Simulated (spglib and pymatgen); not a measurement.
## CsBi(MoO4)2 in Pccm

Space group Pccm (No. 49); a = 5.147 Å, b = 9.707 Å, c = 8.497 Å, α = β = γ = 90.00°

```csv
atom,site,symmetry,x,y,z
Cs,2g,222,0.0000,0.5000,0.2500
Bi,2e,222,0.0000,0.0000,0.2500
Mo,4q,..m,0.5226,0.1967,0.0000
O,4q,..m,0.2528,0.0683,0.0000
O,8r,1,0.2650,0.1896,0.3299
O,4q,..m,0.3819,0.3611,0.0000
```

### Question
List all atoms of the conventional cell.

### Answer
24 atoms, in fractional coordinates:

| atom | x | y | z |
|---|---|---|---|
| Cs | 0.0000 | 0.5000 | 0.2500 |
| Cs | 0.0000 | 0.5000 | 0.7500 |
| Bi | 0.0000 | 0.0000 | 0.2500 |
| Bi | 0.0000 | 0.0000 | 0.7500 |
| Mo | 0.4774 | 0.1967 | 0.5000 |
| Mo | 0.4774 | 0.8033 | 0.0000 |
| Mo | 0.5226 | 0.1967 | 0.0000 |
| Mo | 0.5226 | 0.8033 | 0.5000 |
| O | 0.2528 | 0.0683 | 0.0000 |
| O | 0.2528 | 0.9317 | 0.5000 |
| O | 0.7472 | 0.0683 | 0.5000 |
| O | 0.7472 | 0.9317 | 0.0000 |
| O | 0.2650 | 0.1896 | 0.3299 |
| O | 0.2650 | 0.1896 | 0.6701 |
| O | 0.2650 | 0.8104 | 0.1701 |
| O | 0.2650 | 0.8104 | 0.8299 |
| O | 0.7350 | 0.1896 | 0.1701 |
| O | 0.7350 | 0.1896 | 0.8299 |
| O | 0.7350 | 0.8104 | 0.3299 |
| O | 0.7350 | 0.8104 | 0.6701 |
| O | 0.3819 | 0.3611 | 0.0000 |
| O | 0.3819 | 0.6389 | 0.5000 |
| O | 0.6181 | 0.3611 | 0.5000 |
| O | 0.6181 | 0.6389 | 0.0000 |

Structure: Materials Project mp-1213697, relaxed with DFT. Worked out with spglib and pymatgen to 0.01 Å.
